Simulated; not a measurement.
# Minibands of ZnSe/BeTe superlattices, part 3 of 5

Aim: gap, minibands and decay constants of ZnSe/BeTe superlattices of several periods. The crystals are ZnSe zinc blende(111) and BeTe zinc blende(111), on a common net of side 4.059 Å (+0.0 % and +1.4 % against typed lattice constants near PBE's). Layer spacings come from each crystal relaxed along the normal on that net, and the joins take the mean spacing. The stacks are then relaxed. The first steps treat the bulk crystals alone. PBEsol has lattice constants of its own, so the true strain differs.

PBEsol DFT, plane waves, PAW files (the session's first sound run).

So far, gap on path (eV): step 3 (the bulk crystal and its band edges, strain 0.0001, crystal ZnSe zinc …) 1.02; step 5 (the bulk crystal and its band edges, strain 0.0142, crystal BeTe zinc …) 1.73.

### Step 7. Band edges of the superlattice, atomic layers of each crystal 4×8

The band edges of this cell are searched, off the mesh as well. The next step's energy window follows from its gap.

File input.yaml:

```yaml
crystal:
  lattice:
    - [4.059, 0.0, 0.0]
    - [-2.0295, 3.515197114, 0.0]
    - [0.0, 0.0, 19.2309405524]
  atoms:
    - { symbol: Se, position: [0.0, 0.0, -0.0074755504] }
    - { symbol: Zn, position: [0.3333333333, 0.6666666667, 0.0329512001] }
    - { symbol: Se, position: [0.3333333333, 0.6666666667, 0.1597625512] }
    - { symbol: Zn, position: [0.6666666667, 0.3333333333, 0.2005638066] }
    - { symbol: Te, position: [0.6666666667, 0.3333333333, 0.3371455573] }
    - { symbol: Be, position: [0.0, 0.0, 0.3770251225] }
    - { symbol: Te, position: [0.0, 0.0, 0.5034330164] }
    - { symbol: Be, position: [0.3333333333, 0.6666666667, 0.5437612235] }
    - { symbol: Te, position: [0.3333333333, 0.6666666667, 0.6700288862] }
    - { symbol: Be, position: [0.6666666667, 0.3333333333, 0.7103752184] }
    - { symbol: Te, position: [0.6666666667, 0.3333333333, 0.8366021685] }
    - { symbol: Be, position: [0.0, 0.0, 0.8774835729] }
kpoints:
  mp_grid: { grid: [8, 8, 2] }
  band_path: { path: [VBM, CBM], npoints: 24 }
scf:
  occupations: { method: fixed }
  max_iter: 120
hamiltonian:
  xc: pbesol
output:
  eigenvalues: true
  write_potential: true
  write_density: true
  volumetric_format: npy
  elf: true
```

Launch:

```sh
$ dft run input.yaml --threads 4 --pin off --max-ram 8192MiB --backend cpu --events-out ev --progress --plain --runs-dir out
```

Numbers of over 12 decimals in the logs are rounded to 6 here.

Log:

```text
[...]
Crystal: 12 atoms, lattice volume = 274.391 Å³
Basis set: ecut = 420 eV, 5345 PW (Γ)
Bands: 77, of which v1, the nominal top of the filled ones, is band 64 counted from 1 (63 counted from 0)
Symmetry: 6 space group operations
[...]
k-points: 20 of 128 (time reversal used)
[...]
SCF iter   1: F=—  HF=-45383.165704 eV  |F-HF|=—  |Δ(HF+E_count)|=         —  Δρ=3.10e-3  dr2=5.80e-2  ethr=1.77e-3  ⟨swp⟩=5.7  Hψ=5467  notcnv=0  defer=201
[...]
SCF iter   9: F=-45383.148421 eV  HF=-45383.148421 eV  |F-HF|=1.08e-8  |Δ(HF+E_count)|=   1.93e-8  Δρ=2.78e-6  dr2=2.80e-8  ethr=7.81e-11  ⟨swp⟩=3.0  Hψ=3939  notcnv=0
SCF 1 converged in 9 iterations: F = -45383.148421 eV  dr2 = 2.80e-8
[...]
SCF converged after 9 iterations
Free energy (F): -45383.148421 eV
[...]
Internal energy: -45383.148421 eV  (E = F + TS)
E sigma→0 (E₀):  -45383.148421 eV
Fermi energy:    6.953444 eV
[...]
--- Band table (eV; the first three rows and the last of 20) ---
  k-point 0: bands = [... 60 lower, 6.5601, 6.8870, 6.8870, 6.9534, 8.4618, 8.8290, 9.8208, 9.9863, ... 9 higher]
  k-point 1: bands = [... 60 lower, 6.6324, 6.6324, 6.8603, 6.8603, 8.6409, 8.8031, 9.8185, 10.0053, ... 9 higher]
  k-point 2: bands = [... 60 lower, 6.1569, 6.4610, 6.7033, 6.7838, 9.1699, 9.5383, 10.3042, 10.3667, ... 9 higher]
  k-point 19: bands = [... 60 lower, 4.8686, 4.9559, 5.3322, 5.4797, 10.2516, 10.3212, 10.4503, 10.7296, ... 9 higher]
```

Wall time 54 s (4 threads of Arm Neoverse V2, shared host); peak memory 1.1 GiB.

This step gave:

* free energy: -45383.1484 eV
* gap on the k-mesh: 1.508 eV
* gap on path: 1.508 eV, by band count; negative where bands overlap
* edge places on path: 0, 0 1/A along the path

Levels at VBM (eV): -6.95, -6.95, -6.93, -6.90, -6.90, -6.68, -6.62, -6.62, -6.61, -6.61, -5.45, -4.39, -4.21, -2.08, -1.85, -1.39, -1.39, -1.06, -1.06, -1.02, -1.02, -0.64, -0.64, -0.39, -0.39, -0.07, -0.07, 0.00, 1.51, 1.88, 2.87, 3.03, 3.27, 3.39, 3.80, 3.80, 4.26, 4.26, 4.51, 4.51.

Electrostatic potential energy in the ca plane at fractional y = 0.667, with atoms of Zn and Se and Be and Te within 0.2 Å of it. With pseudopotentials it is smooth inside the atoms' cores, unlike the true potential.

Values in eV, 6 rows by 16 columns, each cell a mean:
```
  8  11  11   8   8   9   4   6  10   5   7  11  10   9   9   8
  8  10  10   8   9  10   5   7  10   6   7  11  10   8  10   8
 -3   4   3  -3   9  11  10  10  11   9   2   7  -1  -3   9  10
-23 -10  -6  -6   6  11  11  11  11   7 -21  -3   0   4   5  11
-21  -7  -5  -8   7  11  11  11  11   7 -15   0  -2   0   6  11
  3   7   6   3   9  11   8   9  11   8   6   9   3   0  10  10
```
Columns run along c (16.0 Å, from fractional 0.00 to 0.83 of the cell; values clipped at the 3rd and 97th percentile), rows up along a (4.1 Å). Atoms in or near the plane, at fractional coordinates: Zn at (0.03, 0.33), Se at (0.16, 0.33), Be at (0.54, 0.33), Te at (0.67, 0.33).

ELF in the ca plane at fractional y = 0.667, with atoms of Zn and Se and Be and Te within 0.2 Å of it. It is the smooth field of the valence electrons, not physical close to the nuclei.

Ten even steps from '0' (0.00) to '9' (0.84), each cell a mean:
```
76420012332211357899962246778741013566422367
87520001111122367899963356667641001233222467
77420012322212357899962256777741013455422367
64321246765321136788741136788742246788731246
22222478998631013455320024788644676667852013
11112698789851000111100012454237974224662000
00002797348862000000000001220029962002563000
00002796238862000000000001210029962002563000
10012698779851000111000012453137974224663000
22222578999731012344310024688644676567752012
54211246776321135788631136788742256788741136
```
Columns run along c (16.0 Å, from fractional 0.00 to 0.83 of the cell), rows up along a (4.1 Å). Atoms in or near the plane, at fractional coordinates: Zn at (0.03, 0.33), Se at (0.16, 0.33), Be at (0.54, 0.33), Te at (0.67, 0.33).

Valence density in the ca plane at fractional y = 0.667, with atoms of Zn and Se and Be and Te within 0.2 Å of it. It is the smooth field of the valence electrons, not physical close to the nuclei.

Ten steps, logarithmic in the rise over the least value, from '0' (0 e/Å³) to '9' (27 e/Å³), each cell a mean:
```
11000000000000001111100001111000000000000001
11000000000000001122110001111000000000000001
11000000000000001111100001111000000000000001
11000001111000000111100000111100001111100000
12110012222100000000000000011100012222100000
35531124653100000000000000011111124564210000
59952237995200000000000000000011236886210000
59952237995210000000000000000011236886210000
35531124663100000000000000011111124664210000
12210112222100000000000000011100112332100000
11000001111000000111000000111100001111100000
```
Columns run along c (16.0 Å, from fractional 0.00 to 0.83 of the cell), rows up along a (4.1 Å). Atoms in or near the plane, at fractional coordinates: Zn at (0.03, 0.33), Se at (0.16, 0.33), Be at (0.54, 0.33), Te at (0.67, 0.33).

The searched edges give 1.51 eV, as on the mesh.

### Step 8. Minibands and complex bands along the stacking, atomic layers of each crystal 4×8, gap between the searched band edges 1.50832 eV

This step: PBEsol DFT, plane waves, PAW files; complex bands by layer matching along the plane's normal.

The whole cell is now the period, so open channels are minibands and Im kz is the decay through the stack.

Edit input.yaml of step 7 so:

```diff
@@ -20,3 +20,2 @@
   mp_grid: { grid: [8, 8, 2] }
-  band_path: { path: [VBM, CBM], npoints: 24 }
 scf:
@@ -28,5 +27,6 @@
   eigenvalues: true
-  write_potential: true
-  write_density: true
-  volumetric_format: npy
-  elf: true
+  transmission:
+    leads: [[0, 0]]
+    kpoints: [[0.0, 0.0], [0.5, 0.0]]
+    e_range: [-1.5, 3.01]
+    de: 0.06
```

Log:

```text
[...]
Crystal: 12 atoms, lattice volume = 274.391 Å³
Basis set: ecut = 420 eV, 5345 PW (Γ)
Bands: 77, of which v1, the nominal top of the filled ones, is band 64 counted from 1 (63 counted from 0)
Symmetry: 6 space group operations
[...]
k-points: 20 of 128 (time reversal used)
[...]
SCF iter   1: F=—  HF=-45383.165704 eV  |F-HF|=—  |Δ(HF+E_count)|=         —  Δρ=3.10e-3  dr2=5.80e-2  ethr=1.77e-3  ⟨swp⟩=5.7  Hψ=5467  notcnv=0  defer=201
[...]
SCF iter   9: F=-45383.148421 eV  HF=-45383.148421 eV  |F-HF|=1.08e-8  |Δ(HF+E_count)|=   1.93e-8  Δρ=2.78e-6  dr2=2.80e-8  ethr=7.81e-11  ⟨swp⟩=3.0  Hψ=3939  notcnv=0
SCF 1 converged in 9 iterations: F = -45383.148421 eV  dr2 = 2.80e-8
[...]
transmission: 24 of 48 steps passed
transmission: 48 of 48 steps passed
SCF converged after 9 iterations
Free energy (F): -45383.148421 eV
[...]
Internal energy: -45383.148421 eV  (E = F + TS)
E sigma→0 (E₀):  -45383.148421 eV
Fermi energy:    6.953444 eV
[...]
--- Band table (eV; the first three rows and the last of 20) ---
  k-point 0: bands = [... 60 lower, 6.5601, 6.8870, 6.8870, 6.9534, 8.4618, 8.8290, 9.8208, 9.9863, ... 9 higher]
  k-point 1: bands = [... 60 lower, 6.6324, 6.6324, 6.8603, 6.8603, 8.6409, 8.8031, 9.8185, 10.0053, ... 9 higher]
  k-point 2: bands = [... 60 lower, 6.1569, 6.4610, 6.7033, 6.7838, 9.1699, 9.5383, 10.3042, 10.3667, ... 9 higher]
  k-point 19: bands = [... 60 lower, 4.8686, 4.9559, 5.3322, 5.4797, 10.2516, 10.3212, 10.4503, 10.7296, ... 9 higher]
--- Transmission ---
  basis      : 121 plane waves across, 24 finite elements along
  points     : 2, as listed
  energies   : 76 from -1.500000 to 3.000000 eV about the Fermi level, 0.060000 eV apart; the leads are filled to 0.754159 eV, and channels, transmission and decay are at 0.780000 eV
  crystal 0  : Te4Be4Se2Zn2, at the sites [0, 0], period 19.2309 Å: whole cells are its period
    offset         : up to 0.0000 Å between an atom of the period and one for which it stands
    channels       : 0.000000e0 a spin
    conductance    : none, the energies end too early or step too widely for 300 K: set another output.transmission.e_range or a lower de, or, where they end at an eighth of basis.ecutwfc, a higher one
    slowest decay  : 0.1130 /Å at (0.0000, 0.0000)
```

Wall time 22 s (4 threads); peak memory 0.87 GiB; 78 s of CPU time.

This step gave:

```yaml
decay_constant_at_the_filling_level_zone_centre: 0.1130 Å⁻¹
decay_constant_at_the_filling_level_slowest_listed_point: 0.113 Å⁻¹
```

Lower lead, k parallel (0, 0); values up to 0.9371 1/Å, a degenerate pair printed once or twice; energies at which all values exceed this have no row. Table of Im kz of the slowest decaying states by energy, zero at the highest filled level on the SCF mesh:

```
energy (eV)  decay 1 (Å⁻¹)  decay 2 (Å⁻¹)  decay 3 (Å⁻¹)  decay 4 (Å⁻¹)
     -1.380          0.123              -              -              -
     -1.200          0.135              -              -              -
     -1.020         0.0142              -              -              -
     -0.780         0.0113         0.0343              -              -
     -0.600         0.0612              -              -              -
     -0.420         0.0536              -              -              -
     -0.180          0.102              -              -              -
      0.000        0.00157          0.151              -              -
      0.180         0.0678          0.251              -              -
      0.420         0.0961          0.317              -              -
      0.600          0.107          0.349              -              -
      0.780          0.113          0.372              -              -
      1.020          0.111          0.394              -              -
      1.200          0.101          0.404          0.911              -
      1.380         0.0758          0.411          0.881              -
      1.620          0.415          0.921          0.931              -
      1.800         0.0608          0.414          0.686          0.910
      1.980          0.161          0.411          0.566          0.889
      2.220          0.170          0.403          0.536          0.860
      2.400          0.183          0.393          0.471          0.836
      2.580          0.198          0.381          0.381          0.812
      2.820          0.192          0.360          0.778              -
      3.000          0.111          0.174          0.340          0.751
```

Lower lead, k parallel (0.5, 0); values up to 0.9371 1/Å, a degenerate pair printed once or twice; energies at which all values exceed this have no row. Im kz of the slowest decaying states against energy, zero at the highest filled level on the SCF mesh:

```
energy (eV)  decay 1 (Å⁻¹)  decay 2 (Å⁻¹)  decay 3 (Å⁻¹)  decay 4 (Å⁻¹)
    -1.5000          0.250              -              -              -
    -1.2600         0.0604          0.266              -              -
    -1.0200         0.0844          0.278              -              -
    -0.7800          0.110          0.218          0.286          0.936
    -0.4800          0.160          0.290          0.292          0.888
    -0.2400          0.184          0.291          0.330          0.848
     0.0000          0.200          0.289          0.358          0.807
     0.2400          0.211          0.285          0.378          0.764
     0.4800          0.218          0.278          0.393          0.718
     0.7200          0.221          0.268          0.404          0.670
     1.0200          0.219          0.252          0.412          0.605
     1.2600          0.213          0.235          0.416          0.547
     1.5000          0.204          0.211          0.416          0.483
     1.7400          0.178          0.188          0.411          0.414
     1.9800          0.108          0.168          0.327          0.410
     2.2200         0.0512          0.134          0.240          0.404
     2.5200         0.0600          0.149          0.392              -
     2.7600         0.0611          0.076          0.381              -
     3.0000         0.0176          0.103          0.367              -
```

At the listed wavevectors the last open channel is at -0.06 eV and the next at +1.56 eV on the grid. At +0.78 eV, the grid energy nearest the filling level (the middle of the gap on the SCF mesh), the slowest state at the listed wavevectors decays with κ = 0.113 Å⁻¹, its amplitude falling by e over 8.8 Å.

### Step 9. Relaxation, stack ZnSe 6 / BeTe 6, atomic layers of each crystal 6×6

This step: PBEsol DFT, plane waves, PAW files.

System of this step: ZnSe (6) / BeTe (6). The cell holds 12 atoms: 3 Se, 3 Zn, 3 Te and 3 Be. Its edges and angles: a = 4.059 Å, b = 4.059 Å, c = 19.241 Å, α = 90.0°, β = 90.0°, γ = 120.0°. Regions: 0: ZnSe, 6 atoms (3 Se and 3 Zn); 1: BeTe, 6 atoms (3 Te and 3 Be). The structure's axis is c.

The stack is relaxed at a fixed cell, since the spacings at the joins were only estimated. The total length stays as laid.

File input.yaml:

```yaml
crystal:
  lattice:
    - [4.059, 0.0, 0.0]
    - [-2.0295, 3.515197114, 0.0]
    - [0.0, 0.0, 19.2407246692]
  atoms:
    - { symbol: Se, position: [0.0, 0.0, 0.0] }
    - { symbol: Zn, position: [0.3333333333, 0.6666666667, 0.0399166407] }
    - { symbol: Se, position: [0.3333333333, 0.6666666667, 0.1669209221] }
    - { symbol: Zn, position: [0.6666666667, 0.3333333333, 0.2068375628] }
    - { symbol: Se, position: [0.6666666667, 0.3333333333, 0.3338418442] }
    - { symbol: Zn, position: [0.0, 0.0, 0.3737584849] }
    - { symbol: Te, position: [0.0, 0.0, 0.5003728352] }
    - { symbol: Be, position: [0.3333333333, 0.6666666667, 0.5405608272] }
    - { symbol: Te, position: [0.3333333333, 0.6666666667, 0.6667852465] }
    - { symbol: Be, position: [0.6666666667, 0.3333333333, 0.7069732384] }
    - { symbol: Te, position: [0.6666666667, 0.3333333333, 0.8331976578] }
    - { symbol: Be, position: [0.0, 0.0, 0.8733856497] }
kpoints:
  mp_grid: { grid: [8, 8, 2] }
scf:
  occupations: { method: fixed }
  max_iter: 120
hamiltonian:
  xc: pbesol
output:
  eigenvalues: false
  forces: true
relax:
  f_tol: 0.02
  max_steps: 40
```

Log:

```text
[...]
Crystal: 12 atoms, lattice volume = 274.530 Å³
Basis set: ecut = 420 eV, 5345 PW (Γ), exchange–correlation on 60×60×270 points (8 copies of the dense FFT grid, shifted against one another)
Bands: 83, of which v1, the nominal top of the filled ones, is band 69 counted from 1 (68 counted from 0)
Symmetry: 6 space group operations
[...]
k-points: 20 of 128 (time reversal used)
[...]
SCF iter   1: F=—  HF=-47096.818311 eV  |F-HF|=—  |Δ(HF+E_count)|=         —  Δρ=3.37e-3  dr2=6.81e-2  ethr=1.77e-3  ⟨swp⟩=6.0  Hψ=5729  notcnv=0  defer=217
[...]
SCF iter   6: F=-47096.800175 eV  HF=-47096.800171 eV  |F-HF|=3.90e-6  |Δ(HF+E_count)|=   2.55e-5  Δρ=4.79e-5  dr2=6.50e-6  ethr=7.25e-9  ⟨swp⟩=5.0  Hψ=6218  notcnv=0
SCF 1 converged in 6 iterations: F = -47096.800175 eV  dr2 = 6.50e-6
[...]
relax step   1: F+E_penalty+E_count = -47096.80017451 eV  Δ(F+E_penalty+E_count) = +0.000e0 eV  max|allowed force component| = 1.416e0 eV/Å  Δτ_max = 0.0000 Å  (6 SCF iters, dr2 threshold 1.00e-5 eV, accepted)
[...]
SCF iter   6: F=-47096.984555 eV  HF=-47096.984553 eV  |F-HF|=1.53e-6  |Δ(HF+E_count)|=   1.69e-5  Δρ=7.06e-5  dr2=2.31e-5  ethr=7.25e-8  ⟨swp⟩=3.0  Hψ=6222  notcnv=0
SCF 2 converged in 6 iterations: F = -47096.984555 eV  dr2 = 2.31e-5
[...]
relax step   2: F+E_penalty+E_count = -47096.98455475 eV  Δ(F+E_penalty+E_count) = -1.844e-1 eV  max|allowed force component| = 6.642e-1 eV/Å  Δτ_max = 0.1998 Å  (6 SCF iters, dr2 threshold 1.00e-4 eV, accepted)
SCF iter   1: F=—  HF=-47097.056344 eV  |F-HF|=—  |Δ(HF+E_count)|=         —  Δρ=5.40e-3  dr2=4.97e-2  ethr=5.06e-4  ⟨swp⟩=5.2  Hψ=3958  notcnv=0  defer=238
[...]
SCF iter   6: F=-47097.039960 eV  HF=-47097.039964 eV  |F-HF|=4.29e-6  |Δ(HF+E_count)|=   1.63e-5  Δρ=4.47e-5  dr2=8.79e-6  ethr=2.00e-8  ⟨swp⟩=4.5  Hψ=5754  notcnv=0
SCF 3 converged in 6 iterations: F = -47097.039960 eV  dr2 = 8.79e-6
relax step   3: F+E_penalty+E_count = -47097.03995970 eV  Δ(F+E_penalty+E_count) = -5.540e-2 eV  max|allowed force component| = 2.208e-1 eV/Å  Δτ_max = 0.1282 Å  (6 SCF iters, dr2 threshold 2.76e-5 eV, accepted)
[...]
relax step   4: F+E_penalty+E_count = -47097.04633173 eV  Δ(F+E_penalty+E_count) = -6.372e-3 eV  max|allowed force component| = 6.190e-2 eV/Å  Δτ_max = 0.0300 Å  (5 SCF iters, dr2 threshold 5.39e-6 eV, accepted)
SCF iter   1: F=—  HF=-47097.046831 eV  |F-HF|=—  |Δ(HF+E_count)|=         —  Δρ=3.44e-4  dr2=3.18e-4  ethr=1.13e-6  ⟨swp⟩=4.3  Hψ=2985  notcnv=0  defer=240
[...]
SCF iter   6: F=-47097.046845 eV  HF=-47097.046845 eV  |F-HF|=6.59e-9  |Δ(HF+E_count)|=   1.83e-8  Δρ=1.85e-6  dr2=2.32e-8  ethr=7.25e-11  ⟨swp⟩=4.0  Hψ=5781  notcnv=0
SCF 5 converged in 6 iterations: F = -47097.046845 eV  dr2 = 2.32e-8
relax step   5: F+E_penalty+E_count = -47097.04684487 eV  Δ(F+E_penalty+E_count) = -5.131e-4 eV  max|allowed force component| = 3.457e-3 eV/Å  Δτ_max = 0.0055 Å  (6 SCF iters, accepted)
SCF converged after 6 iterations
Free energy (F): -47097.046845 eV
[...]
Internal energy: -47097.046845 eV  (E = F + TS)
E sigma→0 (E₀):  -47097.046845 eV
Fermi energy:    6.866459 eV
[...]
--- Forces (eV/Å), atoms counted from 1 ---
  atom   1  Se     0.00000000    -0.00000000    -0.00210631
  atom   2  Zn    -0.00000000     0.00000000     0.00109261
  atom   3  Se     0.00000000    -0.00000000     0.00124864
  atom   4  Zn     0.00000000     0.00000000    -0.00345670
  atom   5  Se     0.00000000    -0.00000000     0.00119700
  atom   6  Zn     0.00000000     0.00000000    -0.00232032
  atom   7  Te     0.00000000     0.00000000     0.00257004
  atom   8  Be     0.00000000     0.00000000    -0.00026323
  atom   9  Te     0.00000000     0.00000000     0.00069423
  atom  10  Be     0.00000000     0.00000000    -0.00048422
  atom  11  Te     0.00000000     0.00000000    -0.00056196
  atom  12  Be     0.00000000     0.00000000     0.00238985
  max |Σ_I F_I| component: 3.66e-7 eV/Å
--- Relaxed structure (5 steps of the walk, 5 accepted, 0 SCFs on fresh bases) ---
  F+E_penalty+E_count = -47097.04684487 eV   max|allowed force component| = 3.457e-3 eV/Å
  atoms:
    - { symbol: Se, position: [0, 0, -0.00579976] }
    - { symbol: Zn, position: [0.333333, 0.666667, 0.034647] }
    - { symbol: Se, position: [0.333333, 0.666667, 0.161408] }
    - { symbol: Zn, position: [0.666667, 0.333333, 0.201703] }
    - { symbol: Se, position: [0.666667, 0.333333, 0.328534] }
    - { symbol: Zn, position: [0, 0, 0.369201] }
    - { symbol: Te, position: [0, 0, 0.505688] }
    - { symbol: Be, position: [0.333333, 0.666667, 0.545528] }
    - { symbol: Te, position: [0.333333, 0.666667, 0.671870] }
    - { symbol: Be, position: [0.666667, 0.333333, 0.712192] }
    - { symbol: Te, position: [0.666667, 0.333333, 0.838366] }
    - { symbol: Be, position: [0, 0, 0.879213] }
[...]
```

Run time: 31 s. Hardware: 4 threads; peak memory 0.92 GiB; 2 min of CPU time.

Step by step:

```
step  energy less that of the first step (eV)  largest force component (eV/Å)
   1                                   0.0000                          1.4161
   2                                  -0.1844                          0.6642
   3                                  -0.2398                          0.2208
   4                                  -0.2462                          0.0619
   5                                  -0.2467                          0.0035
```

Forces are held to the 6 operations that the run works with; a distortion that breaks them can't arise in this run.

The atoms that moved most (Å):

```
atom     dx     dy      dz  length
Be12  0.000  0.000   0.112   0.112
 Se1  0.000  0.000  -0.112   0.112
 Se3  0.000  0.000  -0.106   0.106
 Te7  0.000  0.000   0.102   0.102
 Se5  0.000  0.000  -0.102   0.102
 Zn2  0.000  0.000  -0.101   0.101
Be10  0.000  0.000   0.100   0.100
Te11  0.000  0.000   0.099   0.099
```

This step gave:

```yaml
free_energy: -47097.0468 eV
fermi_energy: 6.866 eV
```

The largest force component on a free atom ends at 0.0035 eV/Å.

(Part 3 of 5 ends here.)

[Logs are printed without paths, hosts, clocks, repeated set-up lines and the standing remarks that a program may print on its own settings, such as how far it seeks lower states.]

[Hosts, paths, dates, database ids (printed as entryN), source tags and the programs' standing remarks are cut or masked in the printed files.]
